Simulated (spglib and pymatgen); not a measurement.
Space group Pnma (No. 62); a = 7.4353 Å, b = 4.6659 Å, c = 7.8108 Å, α = 90.00°, β = 90.00°, γ = 90.00°

```csv
atom,site,symmetry,x,y,z
Ce,4c,.m.,0.0158,0.2500,0.7003
Sb,4c,.m.,0.1854,0.2500,0.0907
Rh,4c,.m.,0.2965,0.2500,0.4201
```

### Question
Expand the sites to the full conventional cell.

### Answer
12 atoms, in fractional coordinates:

```
atom       x       y       z
----  ------  ------  ------
Ce    0.0158  0.2500  0.7003
Ce    0.4842  0.7500  0.2003
Ce    0.5158  0.2500  0.7997
Ce    0.9842  0.7500  0.2997
Sb    0.1854  0.2500  0.0907
Sb    0.3146  0.7500  0.5907
Sb    0.6854  0.2500  0.4093
Sb    0.8146  0.7500  0.9093
Rh    0.2035  0.7500  0.9201
Rh    0.2965  0.2500  0.4201
Rh    0.7035  0.7500  0.5799
Rh    0.7965  0.2500  0.0799
```

The structure is the DFT-relaxed one (GGA, GGA+U or r2SCAN) of Materials Project entry mp-22249. Analysis: spglib and pymatgen, 0.01 Å.
